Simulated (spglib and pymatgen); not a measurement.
Space group P6/mmm (No. 191); a = 5.0899 Å, b = 5.0899 Å, c = 7.0230 Å, α = 90.00°, β = 90.00°, γ = 120.00°

```
atom  site  symmetry       x       y       z
----  ----  --------  ------  ------  ------
Pr      1a     6/mmm  0.0000  0.0000  0.0000
Pr      1b     6/mmm  0.0000  0.0000  0.5000
Ni      2c      -6m2  0.3333  0.6667  0.0000
Ni      6i       2mm  0.5000  0.5000  0.2942
B       2d      -6m2  0.3333  0.6667  0.5000
```

In the conventional cell, repeated periodically, the B atom at (0.3333, 0.6667, 0.5000) of the first cell is replaced by Sc; no atom relaxes.

Problem. Give the symmetry of the changed crystal and its independent sites.

Solution. Hexagonal, point group -6m2 (order 12, from 24), Pearson symbol hP12. (No energy is implied.) Sites in one of the equivalent settings:

Space group P-6m2 (No. 187); a = b = 5.090 Å, c = 7.023 Å, α = β = 90.00°, γ = 120.00°

```
atom  site  symmetry       x       y       z
----  ----  --------  ------  ------  ------
Pr      1a      -6m2  0.0000  0.0000  0.0000
Pr      1b      -6m2  0.0000  0.0000  0.5000
Ni      1e      -6m2  0.6667  0.3333  0.0000
Ni      1c      -6m2  0.3333  0.6667  0.0000
Ni      6n       .m.  0.5000  0.5000  0.2942
B       1f      -6m2  0.6667  0.3333  0.5000
Sc      1d      -6m2  0.3333  0.6667  0.5000
```

The structure is the DFT-relaxed one (GGA, GGA+U or r2SCAN) of Materials Project entry mp-1101772. Analysis: spglib and pymatgen, 0.01 Å.
